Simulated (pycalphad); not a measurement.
**Effect of Li content in Mg-Li-Al**

Computed with pycalphad from the COST 507 light-alloy database (1999), at 1 atm. The database dates from 1999; later assessments differ in places, in temperatures and in the compounds included. Phase fractions are per mole of atoms.

| alloy | liquidus (K) | first solid | solidus (K) | phases at 575 K |
|---|---|---|---|---|
| Mg-0.357Li-0.515Al (wt.%) | 918 | hcp | 911 | hcp 1.00 |
| Mg-0.7235Li-0.5196Al (wt.%) | 915 | hcp | 907 | hcp 1.00 |
| Mg-1.094Li-0.5244Al (wt.%) | 913 | hcp | 904 | hcp 1.00 |
| Mg-1.474Li-0.5292Al (wt.%) | 910 | hcp | 900 | hcp 1.00 |
| Mg-6.628Li-0.595Al (wt.%) | 872 | hcp | 851 | hcp 0.81, bcc 0.19 |
